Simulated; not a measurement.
DFT, PBE, plane waves, the program's default PAW files: FeCo, atoms displaced (from the phase in space group 221, mp-2090), 2 atoms, spin-polarised from a ferromagnetic start (4 μB on Fe, 3 μB on Co). Basis and mesh were picked for this test and aren't claimed converged.

```json
{
 "cell": "2.84, 2.84, 2.84 Å; 90, 90, 90°",
 "distance_to_the_nearest_atom": "2.40 to 2.40 Å",
 "task": "single point",
 "k mesh": "12×12×12",
 "hamiltonian.xc": "pbe",
 "kind_of_files": "paw",
 "scf.occupations.method": "fermi_dirac",
 "scf.occupations.width": "0.1 eV",
 "output.forces": "true",
 "magnetization.spin_polarized": "true",
 "binding of workers (--pin)": "off",
 "k-point pools (--kpoint-pools)": "1",
 "memory maximum (--max-ram)": "8GiB",
 "accuracy": "medium (default)",
 "basis.precision": "auto (default)",
 "basis.xc_grid": "2 (default)",
 "scf.eigensolver.kind": "auto (default)",
 "scf.mixing.algorithm": "auto (default)",
 "scf.mixing.preconditioner": "auto (default)",
 "scf.convergence.dr2_threshold": "1e-07 (default)",
 "scf.lower_state_search": "light (default)",
 "k-points after symmetry (for each spin)": "868",
 "bands_at_the_start": "24",
 "electrons": "33",
 "plane waves at Γ": "461",
 "cutoff (eV)": "420",
 "FFT grid": "20×20×20",
 "symmetry_operations": "1"
}
```

One run each. The counts of a restarted run leave out the earlier run.

All on 4 threads. Base settings, kept where nothing else is said: earlier_run = none (default) (scf.initial_density.chi_scale, scf.initial_density.normalization, checkpoint.read, checkpoint.density_extrapolation, kpoints.initial_grid not set). The settings tried:
- checkpoint.read = first.ck, earlier_run = first_atom_moved_ang=0 orbitals_saved=true scf.convergence.dr2_threshold=0.001
- kpoints.initial_grid = auto
- the base settings
- scf.initial_density.chi_scale = 0, scf.initial_density.normalization = cell
- checkpoint.read = first.ck, earlier_run = first_atom_moved_ang=0.1 orbitals_saved=false, checkpoint.density_extrapolation = none
- checkpoint.read = first.ck, earlier_run = first_atom_moved_ang=0 orbitals_saved=false kpoints.mp_grid.grid=6×6×6
- checkpoint.read = first.ck, earlier_run = first_atom_moved_ang=0 orbitals_saved=false hamiltonian.xc=lda
- checkpoint.read = first.ck, earlier_run = first_atom_moved_ang=0.03 orbitals_saved=true, checkpoint.density_extrapolation = none
- checkpoint.read = first.ck, earlier_run = first_atom_moved_ang=0.03 orbitals_saved=false
- checkpoint.read = first.ck, earlier_run = first_atom_moved_ang=0.1 orbitals_saved=false, checkpoint.density_extrapolation = follow_atoms
- checkpoint.read = first.ck, earlier_run = first_atom_moved_ang=0.1 orbitals_saved=false
- checkpoint.read = first.ck, earlier_run = first_atom_moved_ang=0 orbitals_saved=false scf.convergence.dr2_threshold=0.001
- scf.initial_density.chi_scale = 0.1
- checkpoint.read = first.ck, earlier_run = first_atom_moved_ang=0.3 orbitals_saved=false

Q: Which settings need the fewest SCF iterations (all cycles of the run, searches included), which the most, and do any fail to converge?

A: Fewest SCF iterations (all cycles of the run, searches included), with those close behind: checkpoint.read = first.ck, earlier_run = first_atom_moved_ang=0 orbitals_saved=false scf.convergence.dr2_threshold=0.001 (5); checkpoint.read = first.ck, earlier_run = first_atom_moved_ang=0 orbitals_saved=true scf.convergence.dr2_threshold=0.001 (5); checkpoint.read = first.ck, earlier_run = first_atom_moved_ang=0 orbitals_saved=false kpoints.mp_grid.grid=6×6×6 (8). Most among those that reach the base run's result: kpoints.initial_grid = auto (20); checkpoint.read = first.ck, earlier_run = first_atom_moved_ang=0.1 orbitals_saved=false, checkpoint.density_extrapolation = none (18). All converged.

| setting | SCF iterations (all cycles of the run, searches included) | applications of H to a band | end |
|---|---|---|---|
| checkpoint.read = first.ck, earlier_run = first_atom_moved_ang=0 orbitals_saved=false scf.convergence.dr2_threshold=0.001 | 5 | 562367 | converged |
| checkpoint.read = first.ck, earlier_run = first_atom_moved_ang=0 orbitals_saved=true scf.convergence.dr2_threshold=0.001 | 5 | 443714 | converged |
| checkpoint.read = first.ck, earlier_run = first_atom_moved_ang=0 orbitals_saved=false kpoints.mp_grid.grid=6×6×6 | 8 | 759861 | converged |
| checkpoint.read = first.ck, earlier_run = first_atom_moved_ang=0.03 orbitals_saved=false | 9 | 820957 | converged |
| checkpoint.read = first.ck, earlier_run = first_atom_moved_ang=0.1 orbitals_saved=false | 10 | 788905 | converged |
| checkpoint.read = first.ck, earlier_run = first_atom_moved_ang=0.1 orbitals_saved=false, checkpoint.density_extrapolation = follow_atoms | 10 | 689548 | converged |
| the base settings | 11 | 930025 | converged |
| scf.initial_density.chi_scale = 0.1 | 11 | 930025 | converged |
| scf.initial_density.chi_scale = 0, scf.initial_density.normalization = cell | 11 | 930025 | converged |
| checkpoint.read = first.ck, earlier_run = first_atom_moved_ang=0.3 orbitals_saved=false | 11 | 989535 | converged |
| checkpoint.read = first.ck, earlier_run = first_atom_moved_ang=0.03 orbitals_saved=true, checkpoint.density_extrapolation = none | 12 | 1139887 | converged |
| checkpoint.read = first.ck, earlier_run = first_atom_moved_ang=0 orbitals_saved=false hamiltonian.xc=lda | 12 | 1292237 | converged |
| checkpoint.read = first.ck, earlier_run = first_atom_moved_ang=0.1 orbitals_saved=false, checkpoint.density_extrapolation = none | 18 | 1696278 | converged |
| kpoints.initial_grid = auto | 20 | 1052977 | converged |

Keys are those of the program.
